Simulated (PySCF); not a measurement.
Gas-phase reaction: GeH2 + 6 OH → Ge(OH)4 + 2 H2O

Energies from PySCF (xtb for GFN2), thermal terms from the rigid-rotor harmonic-oscillator model, ideal gas at 1 bar. † marks an energy on the PBE0/def2-TZVP geometry and frequencies; other levels use their own. 6-31G* has spherical d functions here. Open shells (unrestricted): OH (multiplicity 2, electronic degeneracy 4); the rest are closed-shell singlets. GFN2 has no spin-polarisation term. Spin-orbit splitting is ignored; it lowers the true energy and changes the entropy of OH. B3LYP is the form with VWN-RPA correlation. Ge: all electrons, no relativistic terms. GeH2, Ge(OH)4: computed as isolated molecules; such fragments, hydroxides, amides, oligomers or adducts are transient or little studied in the gas. The harmonic model lacks anharmonicity and excited electronic states, which grow with temperature; levels with a mode under 35 cm⁻¹ are left out. Internal rotation in Ge(OH)4 is treated as a harmonic vibration of one conformer, which makes the entropy rough.

ΔH° and ΔS° at 298 K: B3LYP/def2-TZVP† -1834 kJ, -595 J/K; BLYP/def2-TZVP† -1838 kJ, -595 J/K; GFN2-xTB -2509 kJ, -586 J/K; HF/6-31G* -1186 kJ, -601 J/K; M06-2X/def2-TZVP† -2007 kJ, -595 J/K.

### Question
With the heat capacities included, give log10 K (1 bar) at 500, 600, 1200, 1600, 2500 K from B3LYP/def2-TZVP†, BLYP/def2-TZVP†, GFN2-xTB, HF/6-31G*, M06-2X/def2-TZVP†.

### Answer
| T (K) | B3LYP/def2-TZVP† | BLYP/def2-TZVP† | GFN2-xTB | HF/6-31G* | M06-2X/def2-TZVP† |
|---|---|---|---|---|---|
| 500 | 160.5 | 160.9 | 231.5 | 92.4 | 178.6 |
| 600 | 128.5 | 128.9 | 187.8 | 71.7 | 143.6 |
| 1200 | 48.8 | 49.0 | 78.8 | 20.1 | 56.3 |
| 1600 | 29.0 | 29.1 | 51.6 | 7.3 | 34.6 |
| 2500 | 7.8 | 7.9 | 22.6 | -6.3 | 11.4 |
